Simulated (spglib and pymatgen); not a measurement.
This cell was written in a non-standard basis with a shifted origin.

```
Cs2RbScF6
1.0
   11.28622    -0.63321    -2.85283
    6.10680     2.81613    -0.28733
   -8.71808    -4.59108     6.23182
Cs F Rb Sc
2 6 1 1
Direct
  0.04412   0.46603   0.84227
  0.54412   0.96603   0.34227
  0.07930   0.00121   0.37745
  0.50894   0.57157   0.37745
  0.50894   0.00121   0.80709
  0.07930   0.43085   0.37745
  0.50894   0.43085   0.80709
  0.07930   0.86049   0.80709
  0.79412   0.71603   0.09227
  0.29412   0.21603   0.59227
```

Problem. Determine the space group and list the independent atoms.

Solution. Cubic, point group m-3m, Pearson symbol cF40; the primitive cell holds 10 atoms. Sites, in one of the equivalent choices of origin:

Space group Fm-3m (No. 225); a = 9.5191 Å, b = 9.5191 Å, c = 9.5191 Å, α = 90.00°, β = 90.00°, γ = 90.00°

```
atom  site  symmetry       x       y       z
----  ----  --------  ------  ------  ------
Cs      8c      -43m  0.2500  0.2500  0.2500
Rb      4b      m-3m  0.5000  0.5000  0.5000
Sc      4a      m-3m  0.0000  0.0000  0.0000
F      24e      4m.m  0.0000  0.0000  0.2148
```

Coordinates from mp-1111963 of the Materials Project (computed, not measured). Worked out with spglib and pymatgen to 0.01 Å.
